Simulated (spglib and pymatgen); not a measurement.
SbPdS: cubic, a = 6.2750 Å, b = 6.2750 Å, c = 6.2750 Å, α = 90.00°, β = 90.00°, γ = 90.00°.

### Question
Give the spacings of the planes (301) and (313) and the angle between them.

### Answer
d(301) = 1.984 Å, d(313) = 1.440 Å, angle between normals 29.5°; both lie in the zone [-1 -6 3].

### Question
Compute d for (322) and (210) and their interplanar angle.

### Answer
d(322) = 1.522 Å, d(210) = 2.806 Å, angle between normals 29.8°; both lie in the zone [-2 4 -1].

### Question
Give the spacings of the planes (1 1 -2) and (-1 3 2) and the angle between them.

### Answer
d(1 1 -2) = 2.562 Å, d(-1 3 2) = 1.677 Å, angle between normals 102.6°; both lie in the zone [201].

The structure is the DFT-relaxed one (GGA, GGA+U or r2SCAN) of Materials Project entry mp-1102284. Worked out with spglib and pymatgen to 0.01 Å.
